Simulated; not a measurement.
Relaxation path of C2Al3 (start arrangement: trapezoid, atoms in the order C-Al-Al-Al-C). Level of theory: B3LYP (VWN5)-D3(BJ)/def2-TZVP, unrestricted as run.

```xyz
5

C     -2.2637    -0.7878     0.0000
Al    -1.1318     1.1816     0.0000
Al     0.0000    -0.7878     0.0000
Al     1.1318     1.1816     0.0000
C      2.2637    -0.7878     0.0000
```
Charge 0, spin multiplicity 2.

Energy above the end point at the optimiser's evaluations (trial steps that it rejected included):

(evaluation, kcal/mol): (1, 92.68); (2, 34.96); (3, 9.55); (4, 6.37); (5, 2.91); (6, 4.09); (7, 0.26); (8, 0.02); (9, 0.00); (10, 0.00); (11, 0.00)

Distances along the way (Å):

```json
[
 {"evaluation": "1", "Al2–Al3": "2.27", "Al3–Al4": "2.27"},
 {"evaluation": "3", "Al2–Al3": "2.50", "Al3–Al4": "2.51"},
 {"evaluation": "5", "Al2–Al3": "2.79", "Al3–Al4": "2.79"},
 {"evaluation": "7", "Al2–Al3": "2.91", "Al3–Al4": "2.91"},
 {"evaluation": "9", "Al2–Al3": "2.97", "Al3–Al4": "2.97"},
 {"evaluation": "11", "Al2–Al3": "2.96", "Al3–Al4": "2.96"}
]
```

Outcome: the atoms rearrange to a network that is planar, 5 bonds (3 Al with 2 neighbours, 2 C with 2 neighbours); minimum (C2v). <S²> is 1.94 against 0.75 for a pure state, so the energy is that of a mixture of spin states. The multiplicity was held at 2; other spin states were not compared, and one may lie lower. Another start of this set ends 107.9 kcal/mol lower at this level (planar, 5 bonds (2 Al with 1 neighbour, 1 Al with 2 neighbours, 2 C with 3 neighbours); C2v).
